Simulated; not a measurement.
A run for the program: R-wB97X-V/def2-TZVPPD on CH4AsN (a complex). Files ending in .json are basis or fitting sets from the Basis Set Exchange.

Input for the program:
```yaml
crystal:
  periodic: [false, false, false]
  atoms:
    - {symbol: C, position_ang: [0.67961374, 0.21391318, -0.39599654]}
    - {symbol: N, position_ang: [1.23491063, 0.01474633, 0.58633894]}
    - {symbol: H, position_ang: [0.16018253, 0.39957832, -1.30911524]}
    - {symbol: As, position_ang: [-0.10621519, -0.08051522, 3.70933578]}
    - {symbol: H, position_ang: [1.11668195, 0.82182637, 3.79745394]}
    - {symbol: H, position_ang: [0.74931728, -1.33243213, 3.57444201]}
    - {symbol: H, position_ang: [-0.18589120, -0.22425669, 5.22903640]}
basis:
  gaussian:
    orbitals: def2-TZVPPD.json
hamiltonian:
  xc: {name: wB97X-V}
scf: {lower_state_search: off}
```

The head of its log:

```
Functional definition: wB97X-V
[...]
these checks for a lower state are left out or cut short: stability, starts, cluster_reference, orbital_swaps, neighbouring_geometries, increment
integrals: 0.13 GiB planned
1014 factors; their error is unknown
integrals: 0.16 GiB planned
264 factors; integrals over basis functions are off by at most 2.8e-5 eV
mean field: 1.09 GiB planned
mean field evaluation 1: about -63423.7720 eV, gradient 3.7e1 eV
mean field evaluation 2: about -63422.6494 eV, gradient 4.5e1 eV
```

Give the final energy of this run.

-2330.8868 hartree.
